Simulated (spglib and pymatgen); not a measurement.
```cif
data_Rb4
_chemical_formula_sum 'Rb4'
_space_group_name_H-M_alt 'Fm-3m'
_space_group_IT_number 225
_space_group_name_Hall '-F 4 2 3'
_cell_length_a 7.27977
_cell_length_b 7.27977
_cell_length_c 7.27977
_cell_angle_alpha 90.000
_cell_angle_beta 90.000
_cell_angle_gamma 90.000
loop_
_atom_site_label
_atom_site_type_symbol
_atom_site_symmetry_multiplicity
_atom_site_Wyckoff_symbol
_atom_site_fract_x
_atom_site_fract_y
_atom_site_fract_z
_atom_site_occupancy
Rb1 Rb 4 a 0.00000 0.00000 0.00000 1
```

Q: What layers does a cut along (211) meet, and what is the surface unit cell?

A: Surface mesh 5.148 Å × 12.609 Å, angle 90.0°, area 64.91 Å². The stacking repeats (up to a lateral shift) every 1.486 Å. Layers (atoms within 0.1 Å grouped), per mesh:

| layer | height (Å) | atoms | gap to next (Å) |
|---|---|---|---|
| 1 | 0.00 | Rb | 1.49 |

Coordinates from mp-12628 of the Materials Project (computed, not measured). Worked out with spglib and pymatgen to 0.01 Å.
